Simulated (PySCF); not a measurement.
Gas-phase reaction: trisilylamine + 4 H = NH + 3 SiH4

Computed with PySCF and rigid-rotor harmonic-oscillator thermochemistry at 1 bar. † marks an energy on the PBE0/def2-TZVP geometry and frequencies; other levels use their own. CCSD(T) freezes the core. 6-31G* has spherical d functions here. Open shells (unrestricted): H (multiplicity 2), NH (multiplicity 3); the rest are closed-shell singlets. B3LYP is the form with VWN-RPA correlation. CCSD(T) isn't extrapolated to the basis-set limit. The harmonic model lacks anharmonicity and excited electronic states, which grow with temperature; levels with a mode under 35 cm⁻¹ are left out. Internal rotation in trisilylamine is treated as a harmonic vibration of one conformer, which makes the entropy rough.

ΔH° and ΔS° at 298 K: B3LYP/def2-TZVP† -398 kJ, -30 J/K; CCSD(T)/def2-SVP† -375 kJ, -30 J/K; HF/6-31G* -355 kJ, -22 J/K.

Problem. With the heat capacities included, give log10 K (1 bar) at 500, 600, 800, 2000, 2500 K from B3LYP/def2-TZVP†, CCSD(T)/def2-SVP†, HF/6-31G*.

Solution. 
| T (K) | B3LYP/def2-TZVP† | CCSD(T)/def2-SVP† | HF/6-31G* |
|---|---|---|---|
| 500 | 39.7 | 37.2 | 35.6 |
| 600 | 32.5 | 30.5 | 29.2 |
| 800 | 23.4 | 21.8 | 21.0 |
| 2000 | 5.9 | 5.3 | 5.2 |
| 2500 | 3.3 | 2.9 | 2.8 |
